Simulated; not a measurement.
## Refining one setting for CuSe2 (P1, 6 atoms in the cell)

```xyz
6
Lattice="5.0263 0.0000 0.0000 0.0000 6.1643 0.0000 0.0000 0.0000 3.7808" Properties=species:S:1:pos:R:3 pbc="T T T"
Cu     0.0612     0.0329     0.0237
Cu     2.5375     3.1086     1.8917
Se     0.9486     2.3848     0.0688
Se     4.0753     3.8365    -0.0817
Se     3.3806     0.6287     1.8496
Se     1.5625     5.4191     1.9191
```

Computed with PBEsol, harder PAW files (source: dft) made with PBE (plane waves).

The starting cell comes from a database of computed structures (which also holds hypothetical and non-ambient phases and stackings), without a prior relaxation at this level. Its atoms were displaced at random from the sites of space group no. 58. Spin polarisation is off. In the base run, forces exceed 1 eV/Å. The program's pressure includes its estimate of the finite-basis (Pulay) stress. The run gives no clean gap (levels at the Fermi energy touch, overlap or are partly filled at this smearing), which alone does not show that the compound is a metal.

Held fixed: kpoints.mp_grid.grid = 5 4 6; hamiltonian.xc = pbesol; hamiltonian.pseudopotentials = {kind: paw, source: dft}; scf.occupations.method = cold; scf.occupations.width = 0.2 eV.

ΔF is the free energy per atom less that of the last row (1400 eV).

The first pressure column holds the program's estimate of the finite-basis (Pulay) stress, which hides part of the cutoff error; the other is without it.

| basis.ecutwfc | ΔF (meV/atom) | pressure (GPa) | largest force (eV/Å) | pressure at a fixed set of plane waves (GPa) | plane waves | iterations | rough core time (s) |
|---|---|---|---|---|---|---|---|
| 280 eV | 24212.9 | 0.16 | 0.825 | -859.34 | 1247 | 10 | 10 |
| 350 eV | 4554.8 | -1.83 | 1.177 | -217.30 | 1739 | 10 | 20 |
| 420 eV | 751.7 | -2.09 | 1.290 | -48.64 | 2313 | 10 | 20 |
| 490 eV | 100.5 | -1.91 | 1.298 | -10.18 | 2869 | 10 | 30 |
| 560 eV | 9.7 | -1.94 | 1.304 | -3.01 | 3527 | 11 | 30 |
| 630 eV | 0.88 | -1.94 | 1.305 | -2.02 | 4215 | 11 | 30 |
| 700 eV | 0.44 | -1.94 | 1.305 | -1.94 | 4895 | 11 | 40 |
| 805 eV | 0.35 | -1.94 | 1.305 | -1.94 | 6107 | 11 | 50 |
| 910 eV | 0.27 | -1.94 | 1.305 | -1.94 | 7309 | 11 | 60 |
| 1050 eV | 0.11 | -1.94 | 1.305 | -1.95 | 9009 | 11 | 100 |
| 1225 eV | 0.02 | -1.94 | 1.305 | -1.94 | 11435 | 11 | 100 |
| 1400 eV | 0.00 | -1.94 | 1.305 | -1.94 | 13961 | 11 | 200 |

Pressure within 0.05 GPa of the last row: from basis.ecutwfc = 490 eV on; the one before it is off by 0.15 GPa. The value it settles on is -1.94 GPa at this level of theory and with the other settings as held.

Keys are those of the program.
